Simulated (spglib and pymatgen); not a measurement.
Space group Fm-3m (No. 225); a = b = c = 9.2968 Å, α = β = γ = 90.00°

```
atom  site  symmetry       x       y       z
----  ----  --------  ------  ------  ------
K       4b      m-3m  0.5000  0.5000  0.5000
Rb      8c      -43m  0.2500  0.2500  0.2500
In      4a      m-3m  0.0000  0.0000  0.0000
F      24e      4m.m  0.0000  0.0000  0.2266
```

Q: Which reflections appear in the electron diffraction pattern down [112]?

A: one of each Friedel pair, out to 0.64 1/Å (kinematic intensities, thin crystal, no double diffraction; above 0.5 % of the strongest):

```tsv
hkl	g (1/Å)	d (Å)	I (%)
1 1 -1	0.186	5.368	5.1
2 -2 0	0.304	3.287	100
3 -1 -1	0.357	2.803	1.4
1 -3 1	0.357	2.803	1.4
2 2 -2	0.373	2.684	20
4 0 -2	0.481	2.079	0.9
0 4 -2	0.481	2.079	0.9
4 -4 0	0.608	1.643	86
5 1 -3	0.636	1.571	1.8
5 -3 -1	0.636	1.571	1.8
3 -5 1	0.636	1.571	1.8
1 5 -3	0.636	1.571	1.8
```

Structure: Materials Project mp-1078205, relaxed with DFT. (spglib and pymatgen; tolerance 0.01 Å.)
